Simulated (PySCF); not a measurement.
Gas-phase reaction: ethylsilane + 2 C₄H₁₀ (n-butane) ⇌ Si(CH₃)₄ + 2 C₃H₈

Energies from PySCF (xtb for GFN2), thermal terms from the rigid-rotor harmonic-oscillator model, ideal gas at 1 bar. S°(298 K) at PBE0/def2-TZVP differs from the NASA 1993 table for C₄H₁₀ (n-butane) (-9 J/mol/K); whether the harmonic model or the table's entry is off was not settled. † marks an energy on the PBE0/def2-TZVP geometry and frequencies; other levels use their own. 6-31G* has spherical d functions here. All species are closed-shell singlets. B3LYP is the form with VWN-RPA correlation. The harmonic model lacks anharmonicity and excited electronic states, which grow with temperature; levels with a mode under 35 cm⁻¹ are left out. Internal rotation in ethylsilane, C₄H₁₀ (n-butane), Si(CH₃)₄, C₃H₈ is treated as a harmonic vibration of one conformer, which makes the entropy rough.

ΔH° and ΔS° at 298 K: B3LYP/def2-TZVP† -129 kJ, -5 J/K; BLYP/def2-TZVP† -129 kJ, -5 J/K; GFN2-xTB 70 kJ, 9 J/K; HF/6-31G* -104 kJ, -5 J/K; HF/def2-TZVP† -116 kJ, -5 J/K; M06-2X/def2-TZVP† -137 kJ, -5 J/K.

With the heat capacities included, give log10 K (1 bar) at 600, 1400, 1600, 2000, 2500 K from B3LYP/def2-TZVP†, BLYP/def2-TZVP†, GFN2-xTB, HF/6-31G*, HF/def2-TZVP†, M06-2X/def2-TZVP†.


| T (K) | B3LYP/def2-TZVP† | BLYP/def2-TZVP† | GFN2-xTB | HF/6-31G* | HF/def2-TZVP† | M06-2X/def2-TZVP† |
|---|---|---|---|---|---|---|
| 600 | 11.1 | 11.1 | -5.5 | 9.0 | 10.0 | 11.8 |
| 1400 | 5.0 | 5.0 | -1.9 | 4.1 | 4.5 | 5.3 |
| 1600 | 4.4 | 4.4 | -1.6 | 3.6 | 4.0 | 4.6 |
| 2000 | 3.6 | 3.6 | -1.1 | 3.0 | 3.2 | 3.8 |
| 2500 | 2.9 | 2.9 | -0.8 | 2.5 | 2.6 | 3.1 |
